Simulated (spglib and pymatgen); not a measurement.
```yaml
crystal:
  lattice:
    - [5.39055, 0.00000, 0.00000]
    - [0.00000, 5.39055, 0.00000]
    - [0.00000, 0.00000, 3.99031]
  atoms:
    - { symbol: La, position: [0.50000, 0.50000, 0.00000] }
    - { symbol: La, position: [0.00000, 0.00000, 0.00000] }
    - { symbol: B, position: [0.63759, 0.13759, 0.50000] }
    - { symbol: B, position: [0.36241, 0.86241, 0.50000] }
    - { symbol: B, position: [0.86241, 0.63759, 0.50000] }
    - { symbol: B, position: [0.13759, 0.36241, 0.50000] }
    - { symbol: C, position: [0.66119, 0.83881, 0.50000] }
    - { symbol: C, position: [0.33881, 0.16119, 0.50000] }
    - { symbol: C, position: [0.16119, 0.66119, 0.50000] }
    - { symbol: C, position: [0.83881, 0.33881, 0.50000] }
```

Give it as an XYZ file.


```xyz
10
Lattice="5.3906 0.0000 0.0000 0.0000 5.3906 0.0000 0.0000 0.0000 3.9903" Properties=species:S:1:pos:R:3 pbc="T T T"
La     2.6953     2.6953     0.0000
La     0.0000     0.0000     0.0000
B      3.4370     0.7417     1.9952
B      1.9536     4.6489     1.9952
B      4.6489     3.4370     1.9952
B      0.7417     1.9536     1.9952
C      3.5642     4.5216     1.9952
C      1.8264     0.8689     1.9952
C      0.8689     3.5642     1.9952
C      4.5216     1.8264     1.9952
```

Structure: Materials Project mp-10852, relaxed with DFT. Analysis: spglib and pymatgen, 0.01 Å.
